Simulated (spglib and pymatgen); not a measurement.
Space group P-62m (No. 189); a = b = 7.4245 Å, c = 3.9558 Å, α = β = 90.00°, γ = 120.00°

```json
[
 {"atom": "Ho", "site": "3f", "symmetry": "m2m", "x": "0.0000", "y": "0.4054", "z": "0.0000"},
 {"atom": "In", "site": "3g", "symmetry": "m2m", "x": "0.2564", "y": "0.2564", "z": "0.5000"},
 {"atom": "Ir", "site": "1a", "symmetry": "-62m", "x": "0.0000", "y": "0.0000", "z": "0.0000"},
 {"atom": "Ir", "site": "2d", "symmetry": "-6..", "x": "0.3333", "y": "0.6667", "z": "0.5000"}
]
```

Q: List the strongest reflections for Fe Kα radiation (λ = 1.93735 Å).

A: Simulated powder pattern, Fe Kα, λ = 1.93735 Å (kinematic, ideal powder, no thermal factors, no anomalous dispersion; the 30 strongest lines at most, above 1 %, up to 2θ = 90°):

```
2θ (°)  d (Å)  I/Imax (%)         hkl
------  -----  ----------  ----------
30.25   3.712          15  (1 1 -2 0)
33.42   3.369          10  (1 0 -1 1)
35.07   3.215         4.7  (2 0 -2 0)
41.94   2.707          84  (1 1 -2 1)
45.69   2.495         100  (2 0 -2 1)
46.98   2.430          33  (2 1 -3 0)
53.74   2.143          47  (3 0 -3 0)
55.78   2.071          38  (2 1 -3 1)
58.65   1.978          27      (0002)
62.92   1.856         8.0  (2 2 -4 0)
65.80   1.783         9.1  (3 1 -4 0)
67.41   1.746         3.8  (1 1 -2 2)
70.20   1.685         1.5  (2 0 -2 2)
70.41   1.680         2.8  (2 2 -4 1)
73.14   1.626          11  (3 1 -4 1)
74.12   1.607         1.5  (4 0 -4 0)
78.32   1.534          16  (2 1 -3 2)
82.10   1.475         2.1  (3 2 -5 0)
83.58   1.454          29  (3 0 -3 2)
87.32   1.403         9.9  (4 1 -5 0)
88.99   1.382          37  (3 2 -5 1)
```

Structure: Materials Project mp-13525, relaxed with DFT. Analysis: spglib and pymatgen, 0.01 Å.
